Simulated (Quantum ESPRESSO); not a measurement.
# How a calculation on the (001) slab of TiAl3 (cut from a parent of space group no. 139; 8 atoms in the cell) responds to its settings

```
Al3Ti
1.0
    3.82221     0.00000     0.00000
    0.00000     3.82221     0.00000
    0.00000     0.00000    16.42100
Ti Al
2 6
Direct
  0.00391   0.00030   0.69723
  0.49080   0.49965   0.43368
  0.50232   0.49973   0.69530
  0.99828   0.49348   0.30391
  0.50931   0.99625   0.30384
  0.00352   0.00731   0.43533
  0.49746   0.00696   0.56483
  0.99441   0.49633   0.56588
```

Base run A: PBE, PseudoDojo standard norm-conserving (PBE) pseudopotentials in Quantum ESPRESSO, self-consistent single point.

Its settings: ecutwfc = 85 Ry; occupations = smearing; smearing = cold; degauss = 0.019992 Ry; mixing_mode = local-TF; potentials = {Ti: Ti.upf, Al: Al.upf}; K_POINTS = automatic 5 5 1 0 0 0; tefield = true; dipfield = true; edir = 3; emaxpos = 0.971; eopreg = 0.05; eamp = 0; conv_thr = 1e-10 Ry; mixing_beta = 0.3.

The starting cell comes from a database of computed structures (which also holds hypothetical and non-ambient phases and stackings), without a prior relaxation at this level. The slab is cut from that crystal, and its faces are unrelaxed. Its atoms were displaced at random. Spin polarisation is off.

ΔF is the free energy per atom less that of run A. A dash stands where there is no value to compare (another energy zero or no entropy term, no result, no spin, no clean gap, or a mesh too coarse for one). 

```tsv
run	nbnd	ΔF (meV/atom)	largest force (eV/Å)	ending
A	default	0.00	0.707	converged
B	21	–	–	not converged
C	22	1.77	0.762	converged
D	23	0.10	0.715	converged
```

Run C against A: The free energy goes up by 1.8 meV/atom and the largest force goes from 0.707 to 0.762 eV/Å.

Run D against A: The free energy hardly moves (within 1 meV/atom) and the largest force moves little (0.707 to 0.715 eV/Å).
